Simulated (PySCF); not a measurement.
BClH4O2SSi, SMILES OB(O)S[SiH2]Cl.

The structure is a stationary point at B3LYP-D3(BJ)/def2-SVP. This is a generated structure with no PubChem entry under its InChIKey; it may be hypothetical. Other conformers were not sampled.

Two levels are set side by side: TDA-PBE/def2-SVPD (PySCF) and TDA-LC-ωPBE/def2-SVPD (PySCF). Vertical, same geometry. The lowest singlet is HOMO→LUMO 93 % with PBE and HOMO→LUMO+1 54 %, HOMO→LUMO 20 % with the other functional; states are paired by order. Differences are taken from unrounded values.

```
quantity                               TDA-LC-ωPBE
-------------------------------------  -----------
lowest singlet excitation (eV)                6.69
lowest triplet excitation (TDA) (eV)          6.21
first bright state (f over 0.05) (eV)         7.38
its oscillator strength                       0.07
```

What does TDA-PBE give, and how far is it from TDA-LC-ωPBE? (An estimate is asked for; the answer gives what the named calculation found.)


```json
[
 {"quantity": "lowest singlet excitation (eV)", "TDA-PBE": "5.59", "TDA-PBE minus TDA-LC-ωPBE": "-1.11"},
 {"quantity": "lowest triplet excitation (TDA) (eV)", "TDA-PBE": "5.27", "TDA-PBE minus TDA-LC-ωPBE": "-0.95"},
 {"quantity": "first bright state (f over 0.05) (eV)", "TDA-PBE": "6.58", "TDA-PBE minus TDA-LC-ωPBE": "-0.81"},
 {"quantity": "its oscillator strength", "TDA-PBE": "0.10", "TDA-PBE minus TDA-LC-ωPBE": "0.02"}
]
```

A lower first singlet is the usual sign of a functional without exact exchange. Differences between two approximate levels are no errors against the true value.

Rough cost on one machine, each run with all the roots and properties that it gave: TDA-LC-ωPBE against TDA-PBE about 4 times.
